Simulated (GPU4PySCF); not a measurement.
Hf(Cp)2(Me)2 (C12H16Hf), SMILES [CH3][Hf+2][CH3].c1cc[cH-]c1.c1cc[cH-]c1 (of its parts, which are bonded in the computed structure), neutral, multiplicity 1.

Geometry: r2SCAN-D4/def2-TZVP. The spin state was assumed, not searched. The isomer is the one that the SMILES or the coordinates give; other isomers of the formula were not compared. The def2 effective core potentials stand for the cores of Hf; spin–orbit coupling is left out.

Two levels are set side by side: PBE/def2-TZVPD (GPU4PySCF) and B3LYP/def2-TZVPD (GPU4PySCF). Same geometry, gas phase. Differences are taken from unrounded values.

```csv
quantity,B3LYP
orbital gap (eV),5.62
highest occupied level (eV),-6.65
lowest empty level (eV),-1.03
dipole moment (D),1.86
mean polarisability (bohr³),168.3
```

Problem. What does PBE give, and how far is it from B3LYP? (An estimate is asked for; the answer gives what the named calculation found.)

Solution. 
```csv
quantity,PBE,PBE minus B3LYP
orbital gap (eV),3.91,-1.71
highest occupied level (eV),-5.66,0.99
lowest empty level (eV),-1.75,-0.72
dipole moment (D),1.70,-0.16
mean polarisability (bohr³),172.8,4.5
```

Without exact exchange PBE keeps part of each electron's self-repulsion, which lifts occupied levels and narrows the gap. Differences between two approximate levels are no errors against the true value.
